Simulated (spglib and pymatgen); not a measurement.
HoAlB4 structure problem

This cell was written in a non-standard basis with a shifted origin.

```xyz
24
Lattice="-5.0574 -2.7886 10.5588 0.9209 -6.1591 11.3452 2.0710 7.9133 -10.6358" Properties=species:S:1:pos:R:3 pbc="T T T"
Al    -0.1589    -0.8575     5.1643
Al    -0.6073     0.7360     3.1152
Al    -1.4395     3.6294    -0.5294
Al     0.6732    -3.7509     8.8089
B     -2.5765    -2.1713     9.7758
B     -2.3162    -0.4028     4.3056
B      0.9698     4.2324    -3.3490
B     -3.1547    -0.1808     7.2927
B     -1.9891    -5.1873    14.7557
B     -1.7361    -4.3539    11.6285
B      1.2228     5.0657    -6.4762
B     -2.6689    -2.7294    11.5456
B      1.5499     0.2813     3.9739
B      1.5904     0.8780     2.3277
B      0.8954     3.2636    -0.6400
B     -2.3567    -0.9996     5.9518
B     -1.6617    -3.3852     8.9195
B      0.6686     5.3000    -4.7183
B     -1.4349    -5.4215    12.9978
B     -3.2472    -0.7389     9.0625
Ho    -0.7220    -1.0816     8.0926
Ho    -0.0443     0.9600     0.1869
Ho    -3.8734    -6.2258    16.4381
Ho    -1.9503     3.3156     2.4002
```

Problem. Reduce this cell to its standard setting and name the space group.

Solution. Orthorhombic, point group mmm, Pearson symbol oP24; the primitive cell holds 24 atoms. Sites, in one of the equivalent choices of origin:

Space group Pbam (No. 55); a = 5.932 Å, b = 11.503 Å, c = 3.540 Å, α = 90.00°, β = 90.00°, γ = 90.00°

| atom | site | symmetry | x | y | z |
|---|---|---|---|---|---|
| Ho | 4h | ..m | 0.3714 | 0.1501 | 0.5000 |
| Al | 4h | ..m | 0.3627 | 0.4100 | 0.5000 |
| B | 4g | ..m | 0.1139 | 0.0470 | 0.0000 |
| B | 4g | ..m | 0.1335 | 0.4693 | 0.0000 |
| B | 4g | ..m | 0.0268 | 0.1925 | 0.0000 |
| B | 4g | ..m | 0.2109 | 0.3127 | 0.0000 |

Structure: Materials Project mp-1212096, relaxed with DFT. (spglib and pymatgen; tolerance 0.01 Å.)
